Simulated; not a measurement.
**Input and output of a self-consistent single point for SrMg2Bi2 (P-3m1, 5 atoms in the cell) (unnamed code)**

Method of the run: HSE06, default PAW files made with PBE (plane waves; the unnamed code).

The input file:

Input for the unnamed code:
```yaml
crystal:
  lattice:
    - [4.78720900, 0.00000000, 0.00000000]
    - [-2.39360400, 4.14584500, 0.00000000]
    - [0.00000000, 0.00000000, 7.91264100]
  atoms:
    - { symbol: Sr, position_ang: [0.00000000, 0.00000000, 0.00000000] }
    - { symbol: Mg, position_ang: [2.39360706, 1.38194695, 2.96755688] }
    - { symbol: Mg, position_ang: [-0.00000206, 2.76389805, 4.94508412] }
    - { symbol: Bi, position_ang: [2.39360706, 1.38194695, 5.90860641] }
    - { symbol: Bi, position_ang: [-0.00000206, 2.76389805, 2.00403459] }
basis:
  ecutwfc: 420.0
kpoints:
  mp_grid: { grid: [4, 4, 2] }
hamiltonian:
  xc: hse06
  pseudopotentials: { kind: paw }
scf:
  occupations: { method: gaussian, width: 0.02 }
output:
  forces: true
  eigenvalues: true
  stress: true
```

Output, abridged:

```
WARN the atoms were moved onto the symmetric positions of the space group found under crystal.symmetry.tolerance 1.0e-5 (fractional …
WARN output.stress: scf.convergence.dr2_threshold = 1e-7 eV (the SCF's general default) is looser than the 5e-10 eV advised for a printed stress (1e-10 eV for …
WARN output.stress: scf.exx.energy_threshold = 1e-6 eV is looser than the 5e-8 eV advised for a stress under a hybrid functional (1e-8 eV for each atom of the …
WARN dft: RAYON_NUM_THREADS=1 ignored (pool sized by the plan → 1); use --threads N
Pseudopotentials: kind: paw
Pseudopotential: Sr, paw, valence charge 10
Pseudopotential: Mg, paw, valence charge 10
Pseudopotential: Bi, paw, valence charge 15
Crystal: 5 atoms, lattice volume = 157.042 Å³
Basis set: ecut = 420 eV, 3021 PW (Γ), exchange–correlation on 64×64×108 points (8 copies of the dense FFT grid, shifted against one another)
Bands: 36, of which v1, the nominal top of the filled ones, is band 30 counted from 1 (29 counted from 0)
Symmetry: 12 space group operations
Space group: P-3m1 (ITA 164), of the structure as read, at distance tolerance 5.4e-5 Å
k-points: 8 of 32
PAW frozen core: Sr, regenerated for the run's functional, and the local potential with it
PAW frozen core: Mg, regenerated for the run's functional, and the local potential with it
PAW frozen core: Bi, regenerated for the run's functional, and the local potential with it
Initial density: superposition of atomic densities (neutral atoms: chi_scale 0, normalization atom), corrected by the library's trained network
Initial wavefunctions: pseudopotential atomic-orbital guess
Eigensolver: davidson
Functional: x = pbe(κ = 0.804, μ = 0.2195149727645171), c = pbe(β = 0.06672455060314922), warm-up for x = pbe(κ = 0.804, μ = 0.2195149727645171) + 0.25 (exact − pbe) at short range (hse, ω = 0.20786987370883472 Å⁻¹), c = pbe(β = [...]
   [... inner SCF lines left out ...]
SCF 1 stopped early in 4 iterations: F = -32187.803791 eV  dr2 = 1.52e-5
Functional: x = pbe(κ = 0.804, μ = 0.2195149727645171) + 0.25 (exact − pbe) at short range (hse, ω = 0.20786987370883472 Å⁻¹), c = pbe(β = 0.06672455060314922); HSE06 as pw.x's `hse` composes it (authors' and Libxc's form: `xc: wpbeh`)
Exchange kernel: α = 0.2500, screened, ω = 0.2079 Å⁻¹, Wigner–Seitz truncation, v(0) = 1040.1499 eV·Å³, q-mesh 4×4×2, nearest image of the exchange supercell L = 15.83 Å, pair-density grid 24×24×36, without the augmentation charges, whose exchange [...]
SCF 2 stopped early in 8 iterations: F = -32199.090227 eV  dr2 = 1.72e-6
hybrid outer 1: dexx = +1.330e-2 eV, tail = 7.40e-5 eV
Exchange kernel: α = 0.2500, screened, ω = 0.2079 Å⁻¹, Wigner–Seitz truncation, v(0) = 1040.1499 eV·Å³, q-mesh 4×4×2, nearest image of the exchange supercell L = 15.83 Å, pair-density grid 24×24×36, without the augmentation charges, whose exchange [...]
SCF 3 converged in 5 iterations: F = -32199.089976 eV  dr2 = 1.46e-9
hybrid outer 2: dexx = +4.397e-7 eV, tail = 3.35e-8 eV, Δε = 1.96e-3 eV (about 7.23e-5 eV left of the loop's levels), ΔF = 4.47e-3 eV/Å (tail 7.58e-4)
hybrid SCF converged: 2 outer / 13 inner (+4 warm-up), last move |dexx| = 4.40e-7 eV, tail = 3.35e-8 eV
Stability not checked (fock_operator)
Free energy (F): -32199.089976 eV
Frozen-core exchange: fock
Harris-Foulkes:  -32199.089976 eV  (|F-HF|=1.35e-9)
Internal energy: -32199.089976 eV  (E = F + TS)
E sigma→0 (E₀):  -32199.089976 eV
Fermi energy:    7.821418 eV
--- Per-component energies (eV) ---
  E_band       = -1182.081294
  E_kinetic    = 1003.650409
  E_local      = -7455.541815  (includes V_loc(G=0)·N_el)
  E_nonlocal   = 1507.194941
  E_hartree    = 2549.406012
  E_xc         = -427.720235
  E_vxc        = -419.086457  (∫ρ·V_xc dr)
  E_exx        = -195.978048  (= α·E_x^exact, valence–valence)
  E_paw        = -24528.667389  (= ΣΔE_a)
  E_vpaw       = -525.153197  (= ΣTr[D̂ρ^β])
  E_aug_tail   = -0.000879  (compensation charges beyond the density's cutoff)
  E_ewald      = -4651.294099
  E_core_change = -0.138874  (= ΣΔE_core)
  E_smearing   = -0.000000  (= −TS)
  E_closure    = 0.000002  (closes the sum)
  Σ components = -32199.089976   (vs F -32199.089976, Δ=0.00e0)
--- Forces (eV/Å), atoms counted from 1 ---
  atom   1  Sr     0.00000000     0.00000000     0.00000000
  atom   2  Mg    -0.00000000     0.00000000    -0.02732374
  atom   3  Mg     0.00000000    -0.00000000     0.02732374
  atom   4  Bi    -0.00000000     0.00000000     0.00751393
  atom   5  Bi     0.00000000    -0.00000000    -0.00751393
  max |Σ_I F_I| component: 2.31e-17 eV/Å
--- Stress (GPa, compression-positive) ---
        0.835505       0.000000       0.000000
       -0.000000       0.835505       0.000000
        0.000000       0.000000       0.652283
  P = ⅓ Tr σ = 0.7744 GPa (7.744 kbar)
  The stress holds the Pulay correction. Without it, at fixed plane waves, as pw.x and ABINIT print it: P = 0.7623 GPa
--- Band table (eV; the first three rows and the last of 8) ---
  k-point 0: bands = ["-74.2288", "-74.2281", "-39.1191", "-39.1185", "-39.1185", "-39.1159", "-39.1152", "-39.1152", "-31.0904", "-16.3514", "-16.3514", "-16.3502", "-16.3502", "-16.3399", "-16.3391", "-16.3142", "-16.3142", "-16.3120", "-16.3120", [...]
  k-point 1: bands = ["-74.2288", "-74.2281", "-39.1191", "-39.1185", "-39.1185", "-39.1158", "-39.1152", "-39.1152", "-31.0904", "-16.3541", "-16.3541", "-16.3474", "-16.3474", "-16.3395", "-16.3395", "-16.3142", "-16.3142", "-16.3120", "-16.3120", [...]
  k-point 2: bands = ["-74.2287", "-74.2282", "-39.1194", "-39.1192", "-39.1188", "-39.1154", "-39.1151", "-39.1149", "-31.0891", "-16.3531", "-16.3517", "-16.3496", "-16.3466", "-16.3379", "-16.3371", "-16.3146", "-16.3130", "-16.3126", "-16.3103", [...]
  k-point 7: bands = ["-74.2286", "-74.2283", "-39.1196", "-39.1196", "-39.1192", "-39.1151", "-39.1148", "-39.1148", "-31.0879", "-16.3532", "-16.3502", "-16.3500", "-16.3458", "-16.3356", "-16.3351", "-16.3137", "-16.3128", "-16.3116", "-16.3106", [...]
```

The run converged, with 17 iterations in all over 3 SCF loops.

The starting cell comes from a database of computed structures (which also holds hypothetical and non-ambient phases and stackings), without a prior relaxation at this level. Its lattice was rescaled by a random factor within 2.5 % of one. Spin-orbit coupling is off. The unnamed code's pressure includes its estimate of the finite-basis (Pulay) stress.

Cost on one core of a shared machine: roughly 70 s.
